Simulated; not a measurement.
# What each level gives and costs: GaAgSnSe₄ (I-4, 7 atoms in the cell)

Cell: a = 6.8512 Å, b = 6.8512 Å, c = 6.8512 Å, α = 128.51°, β = 128.51°, γ = 75.80°.

Program: an electronic-structure code, default PAW files made with PBE; each row names its functional.

Base settings: basis.ecutwfc = 420 eV; kpoints.mp_grid.grid = 3 3 3; hamiltonian.xc = pbe0; hamiltonian.pseudopotentials = {kind: paw} (the program's default PAW files); scf.occupations.method = gaussian; scf.occupations.width = 0.02 eV.

Differences are taken from PBE0, a reference of convenience: it is no measurement, and no ranking of the functionals follows.

Core times come from one kind of shared machine and are given to one figure; runs under 30 s give none.

The starting cell comes from a database of computed structures (which also holds hypothetical and non-ambient phases and stackings), without a prior relaxation at this level. Its lattice was rescaled by a random factor within 2.5 % of one. The program's pressure includes its estimate of the finite-basis (Pulay) stress.

```
level   gap on the mesh less reference (eV)  pressure less reference (GPa)  largest difference in the force on any atom (eV/Å)  core time / reference (rough)
------  -----------------------------------  -----------------------------  --------------------------------------------------  -----------------------------
PBEsol                               -1.632                          -0.89                                               0.343                              –
HSE06                                -0.643                           0.13                                               0.018                            1.0
PBE0                                  0.000                           0.00                                               0.000                              1
```

PBEsol ran in under 30 s, against roughly 200 s for PBE0.

Keys are those of the program.
